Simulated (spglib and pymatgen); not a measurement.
The cell below is in an arbitrary setting: basis, origin, orientation and order of atoms are not standard.

```cif
data_F12Pb4
_chemical_formula_sum 'F12 Pb4'
_space_group_name_H-M_alt 'P 1'
_space_group_IT_number 1
_cell_length_a 10.36135
_cell_length_b 11.65749
_cell_length_c 7.55505
_cell_angle_alpha 49.603
_cell_angle_beta 68.618
_cell_angle_gamma 27.275
loop_
_space_group_symop_operation_xyz
  'x, y, z'
loop_
_atom_site_label
_atom_site_type_symbol
_atom_site_fract_x
_atom_site_fract_y
_atom_site_fract_z
_atom_site_occupancy
F1 F 0.18324 0.22204 0.82647 1
F2 F 0.18324 0.90702 0.14149 1
F3 F 0.74430 0.50347 0.46763 1
F4 F 0.62218 0.62559 0.90657 1
F5 F 0.18324 0.90702 0.54773 1
F6 F 0.18324 0.56453 0.40657 1
F7 F 0.18324 0.56453 0.96763 1
F8 F 0.58948 0.00078 0.04773 1
F9 F 0.58948 0.31580 0.73271 1
F10 F 0.18324 0.22204 0.23271 1
F11 F 0.77700 0.12828 0.32647 1
F12 F 0.77700 0.81326 0.64149 1
Pb1 Pb 0.18324 0.56453 0.68710 1
Pb2 Pb 0.18324 0.81453 0.93710 1
Pb3 Pb 0.18324 0.06453 0.18710 1
Pb4 Pb 0.18324 0.31453 0.43710 1
```

### Question
What is the symmetry of this crystal? Give space group, standard cell and sites.

### Answer
Tetragonal, point group 4/mmm, Pearson symbol tP16; the primitive cell holds 16 atoms. Sites, in one of the equivalent choices of origin:

Space group P4₂/mcm (No. 132); a = b = 5.342 Å, c = 8.878 Å, α = β = γ = 90.00°

```csv
atom,site,symmetry,x,y,z
Pb,2d,-42m,0.5000,0.5000,0.2500
Pb,2a,m.mm,0.0000,0.0000,0.0000
F,8o,..m,0.2031,0.2031,0.1575
F,4j,m.2m,0.2805,0.2805,0.5000
```

Coordinates from mp-20652 of the Materials Project (computed, not measured). Analysis: spglib and pymatgen, 0.01 Å.
